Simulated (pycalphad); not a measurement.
## Phase fractions of Zn-4.08Sn (at.%)

All values are pycalphad results on the COST 507 light-alloy database (1999) (1 atm), not direct measurements. These are 1990s assessments: newer ones move some temperatures and phases. Phase fractions are per mole of atoms.

```json
[
 {"T (K)": "675", "LIQUID": "1.000", "HCP_ZN": "-", "BCT_A5": "-"},
 {"T (K)": "650", "LIQUID": "0.258", "HCP_ZN": "0.742", "BCT_A5": "-"},
 {"T (K)": "625", "LIQUID": "0.095", "HCP_ZN": "0.905", "BCT_A5": "-"},
 {"T (K)": "600", "LIQUID": "0.073", "HCP_ZN": "0.927", "BCT_A5": "-"},
 {"T (K)": "575", "LIQUID": "0.063", "HCP_ZN": "0.937", "BCT_A5": "-"},
 {"T (K)": "550", "LIQUID": "0.057", "HCP_ZN": "0.943", "BCT_A5": "-"},
 {"T (K)": "525", "LIQUID": "0.052", "HCP_ZN": "0.948", "BCT_A5": "-"},
 {"T (K)": "500", "LIQUID": "[?]", "HCP_ZN": "[?]", "BCT_A5": "-"},
 {"T (K)": "475", "LIQUID": "0.047", "HCP_ZN": "0.953", "BCT_A5": "-"},
 {"T (K)": "450", "LIQUID": "-", "HCP_ZN": "0.959", "BCT_A5": "0.041"},
 {"T (K)": "425", "LIQUID": "-", "HCP_ZN": "0.959", "BCT_A5": "0.041"},
 {"T (K)": "400", "LIQUID": "-", "HCP_ZN": "0.959", "BCT_A5": "0.041"},
 {"T (K)": "375", "LIQUID": "-", "HCP_ZN": "0.959", "BCT_A5": "0.041"},
 {"T (K)": "350", "LIQUID": "-", "HCP_ZN": "0.959", "BCT_A5": "0.041"},
 {"T (K)": "325", "LIQUID": "-", "HCP_ZN": "0.959", "BCT_A5": "0.041"},
 {"T (K)": "300", "LIQUID": "-", "HCP_ZN": "0.959", "BCT_A5": "0.041"}
]
```

Q: Fill in the missing entries.

A: 
- 500, LIQUID: 0.049
- 500, HCP_ZN: 0.951

HCP_ZN is hcp (Zn); BCT_A5 is bct (Sn).
